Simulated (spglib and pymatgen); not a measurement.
Simulated powder pattern, Cu Kα, λ = 1.54184 Å (kinematic, ideal powder, no thermal factors, no anomalous dispersion; the 14 strongest lines at most, above 1 %, up to 2θ = 90°):

```csv
2θ (°),I/Imax (%)
14.65,34
25.78,28
26.60,54
28.83,100
28.95,25
29.87,35
30.79,41
32.14,26
32.55,49
34.95,25
35.00,20
37.37,20
38.21,21
43.89,23
```

Q: Which structure gives this pattern?
(A) RbH, Fm-3m (No. 225), a = b = c = 6.0082 Å, α = β = γ = 90.00°
(B) RbCl, Fm-3m (No. 225), a = b = c = 6.6174 Å, α = β = γ = 90.00°
(C) Rb2As3, Fmmm (No. 69), a = 9.1712 Å, b = 10.1904 Å, c = 15.2886 Å, α = β = γ = 90.00°
(D) RbAs, P2₁2₁2₁ (No. 19), a = 6.6224 Å, b = 6.9718 Å, c = 12.1536 Å, α = β = γ = 90.00°

A: D, RbAs, P2₁2₁2₁ (No. 19), a = 6.6224 Å, b = 6.9718 Å, c = 12.1536 Å, α = β = γ = 90.00°

Other candidates: RbCl, DFT-relaxed, Materials Project mp-23295; Rb2As3, DFT-relaxed, Materials Project mp-15556; RbH, DFT-relaxed, Materials Project mp-24721.

Coordinates from mp-10802 of the Materials Project (computed, not measured). Analysis: spglib and pymatgen, 0.01 Å.
